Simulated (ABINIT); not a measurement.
# ABINIT run on a (001) slab of Al (cut from a parent of space group no. 225; 4 atoms in the cell): self-consistent single point

Method of the run: PBEsol, norm-conserving pseudopotentials (PseudoDojo nc-sr-04 PBEsol standard) (plane waves; ABINIT 10.0.3).

Input:

```
# Al, PseudoDojo nc-sr-04 PBEsol standard
pp_dirpath "./"
pseudos "Al.upf"
acell 3*1.0 Angstrom
rprim
         2.8723740000    0.0000000000    0.0000000000
        -2.8723740000    2.8723740000    0.0000000000
         0.0000000000    0.0000000000   20.0933100000
natom 4
ntypat 1
znucl 13
typat 1 1 1 1
xred
         0.0000000000    0.0000000000    0.4494580000
         0.0000000000    0.5000000000    0.3483750000
         0.0000000000    0.0000000000    0.6516250000
         0.0000000000    0.5000000000    0.5505420000
ecut 544 eV
occopt 7
tsmear 0.00367493
nband 11
kptopt 1
ngkpt 7 7 1
nshiftk 1
shiftk 0 0 0
nstep 50
toldfe 1.0e-09
diemac 20
prtwf 0
prtden 0
```

Output, abridged:

```
 Symmetries : space group P4/n m m (#129); Bravais tP (primitive tetrag.)

 -outvars: echo values of preprocessed input variables --------
            acell      1.8897261329E+00  1.8897261329E+00  1.8897261329E+00 Bohr
           diemac      2.00000000E+01
             ecut      1.99916330E+01 Hartree
              ixc     -116133
         kptrlatt        7    0    0      0    7    0      0    0    1
          kptrlen      3.79960015E+01
            natom           4
            nband          11
            ngfft          32      32     160
             nkpt          10
            nstep          50
             nsym          16
           ntypat           1
           occopt           7
            rprim      2.8723740000E+00  0.0000000000E+00  0.0000000000E+00
                      -2.8723740000E+00  2.8723740000E+00  0.0000000000E+00
                       0.0000000000E+00  0.0000000000E+00  2.0093310000E+01
          spgroup         129
           toldfe      1.00000000E-09 Hartree
           tsmear      3.67493000E-03 Hartree
            typat      1  1  1  1
             xred      0.0000000000E+00  0.0000000000E+00  4.4945800000E-01
                       0.0000000000E+00  5.0000000000E-01  3.4837500000E-01
                       0.0000000000E+00  0.0000000000E+00  6.5162500000E-01
                       0.0000000000E+00  5.0000000000E-01  5.5054200000E-01
            znucl       13.00000

== DATASET  1 ==================================================================

 Real(R)+Recip(G) space primitive vectors, cartesian coordinates (Bohr,Bohr^-1):
 R(1)=  5.4280002  0.0000000  0.0000000  G(1)=  0.1842299  0.1842299  0.0000000
 R(2)= -5.4280002  5.4280002  0.0000000  G(2)=  0.0000000  0.1842299  0.0000000
 R(3)=  0.0000000  0.0000000 37.9708530  G(3)=  0.0000000  0.0000000  0.0263360
 Unit cell volume ucvol=  1.1187423E+03 bohr^3
 Angles (23,13,12)=  9.00000000E+01  9.00000000E+01  1.35000000E+02 degrees

 getcut: wavevector=  0.0000  0.0000  0.0000  ngfft=  32  32 160
         ecut(hartree)=     19.992   => boxcut(ratio)=   2.07112

12 -116133 2 -1 1876                          pspcod,pspxc,lmax,lloc,mmax
     nproj     2     2     2

   3.28844628E+01                                ecore*ucvol(ha*bohr**3)

_setup2: Arith. and geom. avg. npw (full set) are    4778.143    4778.064

--- !BeginCycle
solver: {iscf: 7, nstep: 50, nline: 4, wfoptalg: 0, }
tolerances: {toldfe: 1.00E-09, }
...

     iter   Etot(hartree)      deltaE(h)  residm     vres2
 ETOT  1  -9.1200029481765    -9.120E+00 1.737E-02 8.853E+03
 ETOT  2  -9.2285764042766    -1.086E-01 1.253E-03 2.861E+02
 ETOT  3  -9.2365697652899    -7.993E-03 1.586E-04 2.435E+02
 ETOT  4  -9.2373080190741    -7.383E-04 1.611E-04 1.362E+02
 ETOT  5  -9.2376820193753    -3.740E-04 4.066E-05 6.730E+01
 ETOT  6  -9.2377454963566    -6.348E-05 6.270E-05 4.981E+01
   [... 16 lines left out ...]
 ETOT 23  -9.2378994842194    -1.302E-08 7.407E-08 7.698E-04
 ETOT 24  -9.2378994818737     2.346E-09 1.271E-07 1.494E-03
 ETOT 25  -9.2378994883408    -6.467E-09 3.492E-08 1.094E-04
 ETOT 26  -9.2378994890353    -6.945E-10 6.077E-08 2.003E-05
 ETOT 27  -9.2378994890903    -5.502E-11 1.682E-08 2.066E-06

 At SCF step   27, etot is converged :
  for the second time, diff in etot=  5.502E-11 < toldfe=  1.000E-09

 Cartesian components of stress tensor (hartree/bohr^3)
  sigma(1 1)=  1.00181733E-04  sigma(3 2)=  0.00000000E+00
  sigma(2 2)=  1.00181733E-04  sigma(3 1)=  0.00000000E+00
  sigma(3 3)= -1.36303723E-05  sigma(2 1)=  0.00000000E+00

 ----iterations are completed or convergence reached----

 reduced coordinates (array xred) for    4 atoms
       0.000000000000      0.000000000000      0.449458000000
       0.000000000000      0.500000000000      0.348375000000
       0.000000000000      0.000000000000      0.651625000000
       0.000000000000      0.500000000000      0.550542000000
 cartesian forces (eV/Angstrom) at end:
    1     -0.00000000000000    -0.00000000000000     0.22546600376980
    2     -0.00000000000000    -0.00000000000000    -0.14388156163485
    3     -0.00000000000000    -0.00000000000000     0.14388156163485
    4     -0.00000000000000    -0.00000000000000    -0.22546600376980
 frms,max,avg= 1.0919159E-01 2.2546600E-01   0.000E+00  0.000E+00  0.000E+00 e/A
 length scales=  1.889726132886  1.889726132886  1.889726132886 bohr
              =  1.000000000000  1.000000000000  1.000000000000 angstroms
 Fermi (or HOMO) energy (hartree) =   0.01168   Average Vxc (hartree)=  -0.18214
 Eigenvalues (hartree) for nkpt=  10  k points:
 kpt#   1, nband= 11, wtk=  0.02041, kpt=  0.0000  0.0000  0.0000 (reduced coord)
  -0.37071   -0.32113   -0.24119   -0.13786   -0.05277    0.07334    0.14785    0.19001
   0.19702    0.22704    0.23478
      occupation numbers for kpt#   1
   2.00000    2.00000    2.00000    2.00000    2.00000    0.00000    0.00000    0.00000
   0.00000    0.00000    0.00000
 prteigrs : prtvol=0 or 1, do not print more k-points.

--- !EnergyTerms
comment             : Components of total free energy in Hartree
kinetic             :  3.21751666480459E+00
hartree             :  3.29324911640938E+01
xc                  : -4.20005302782946E+00
Ewald energy        :  2.52567707087012E+01
psp_core            :  2.93941350903129E-02
local_psp           : -6.81388112689818E+01
non_local_psp       :  1.66523663210612E+00
internal            : -9.23745499201528E+00
'-kT*entropy'       : -4.44497075053207E-04
total_energy        : -9.23789948909034E+00
total_energy_eV     : -2.51376029057735E+02
band_energy         : -1.57361751833367E+00
...

-Cartesian components of stress tensor (GPa)         [Pressure= -1.8313E+00 GPa]
- sigma(1 1)=  2.94744785E+00  sigma(3 2)=  0.00000000E+00
- sigma(2 2)=  2.94744785E+00  sigma(3 1)=  0.00000000E+00
- sigma(3 3)= -4.01019329E-01  sigma(2 1)=  0.00000000E+00

 Calculation completed.
```

The run converged in 27 iterations.

The starting cell has typed, rounded lattice constants, without a prior relaxation at this level. The slab is cut from that crystal, and its faces are unrelaxed. Its lattice was rescaled by up to half a per cent.

Cost on one core of a shared machine: roughly 40 s.
